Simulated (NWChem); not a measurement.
Molecule: CH₄N₂O₂Si; SMILES [Si@@H](N=C=O)(N)O

```xyz
10

N     -1.0453    -1.9030     0.4441
Si     0.0908    -0.8942    -0.3769
O      1.6368    -1.1750     0.1942
N     -0.1161     0.8049    -0.1116
C     -0.1908     1.9985     0.0604
O     -0.2827     3.1658     0.2314
H     -1.2021    -1.7920     1.4494
H     -1.9153    -2.1518    -0.0328
H     -0.0969    -1.1574    -1.8373
H      1.8373    -2.1239     0.2816
```
Atoms are numbered in this order, from 1.

Results from NWChem. Pople sets run with spherical d functions. Coordinates come from a PBE-D3(BJ)/def2-SVP optimisation. Vzz is the largest principal value of the second derivative of the potential at the nucleus (NWChem prints the opposite sign); η is the asymmetry. Non-relativistic.

| level | Vzz N1 (a.u.) | η N1 | Vzz O3 (a.u.) | η O3 | Vzz N4 (a.u.) | η N4 | Vzz O6 (a.u.) | η O6 |
|---|---|---|---|---|---|---|---|---|
| PBE0/def2-SVP | -0.896 | 0.32 | 1.410 | 0.62 | 0.475 | 0.04 | 0.787 | 0.00 |
| PBE0/6-31G* | -0.839 | 0.32 | 1.347 | 0.65 | 0.485 | 0.03 | 0.849 | 0.00 |
| Hartree-Fock/def2-SVP | -0.959 | 0.36 | 1.502 | 0.61 | 0.473 | 0.05 | 0.900 | 0.01 |
| Hartree-Fock/6-31G* | -0.894 | 0.35 | 1.434 | 0.64 | 0.484 | 0.04 | 0.968 | 0.01 |
